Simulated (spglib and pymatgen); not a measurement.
# Te3(PdBr)4 structure problem

Space group P-1 (No. 2); a = 8.5775 Å, b = 8.7004 Å, c = 8.9662 Å, α = 71.74°, β = 81.90°, γ = 89.08°

```csv
atom,site,symmetry,x,y,z
Te,2i,1,0.1506,0.2855,0.0283
Te,2i,1,0.1936,0.4744,0.2945
Te,2i,1,0.3820,0.1423,0.3023
Pd,2i,1,0.7819,0.4199,0.0064
Pd,2i,1,0.4406,0.2183,0.0035
Pd,2i,1,0.0765,0.1858,0.3364
Pd,2i,1,0.4840,0.4167,0.2954
Br,2i,1,0.4577,0.2981,0.7019
Br,2i,1,0.7253,0.1331,0.0098
Br,2i,1,0.7763,0.3326,0.3107
Br,2i,1,0.0229,0.1040,0.6431
```

Task: Which lines does a powder of this crystal give with Ag Kα radiation (λ = 0.560885 Å)?

Result: Simulated powder pattern, Ag Kα, λ = 0.560885 Å (kinematic, ideal powder, no thermal factors, no anomalous dispersion; the 30 strongest lines at most, above 1 %, up to 2θ = 30°):

| 2θ (°) | I/Imax (%) | hkl |
|---|---|---|
| 3.81 | 29 | (001) |
| 3.89 | 24 | (010) |
| 4.51 | 67 | (011) |
| 4.98 | 29 | (101) |
| 5.35 | 17 | (1 -1 0) |
| 6.16 | 13 | (-1 1 1) |
| 6.25 | 13 | (0 -1 1) |
| 7.98 | 15 | (201) |
| 8.56 | 10 | (1 -2 0)+(-1 2 1) |
| 10.12 | 11 | (-1 2 2)+(1 -2 1) |
| 11.38 | 11 | (300) |
| 11.46 | 100 | (003)+(2 -1 2) |
| 11.47 | 11 | (301) |
| 11.67 | 96 | (131) |
| 11.92 | 87 | (3 -1 0) |
| 14.55 | 15 | (014) |
| 15.39 | 9.9 | (142) |
| 16.10 | 30 | (134)+(3 -3 0) |
| 16.28 | 28 | (3 -1 3) |
| 16.66 | 30 | (1 3 -2)+(241) |
| 16.68 | 25 | (421)+(2 -2 3) |
| 16.73 | 30 | (-2 4 1) |
| 16.84 | 28 | (-3 1 3) |
| 18.69 | 13 | (431)+(4 2 -1) |
| 19.82 | 11 | (424) |
| 20.33 | 13 | (2 -4 2) |
| 20.33 | 14 | (-2 4 4) |
| 20.52 | 11 | (145) |
| 20.74 | 12 | (4 2 -2)+(0 -1 5) |
| 23.03 | 10 | (006)+(4 3 -2) |

Structure: Materials Project mp-638749, relaxed with DFT. (spglib and pymatgen; tolerance 0.01 Å.)
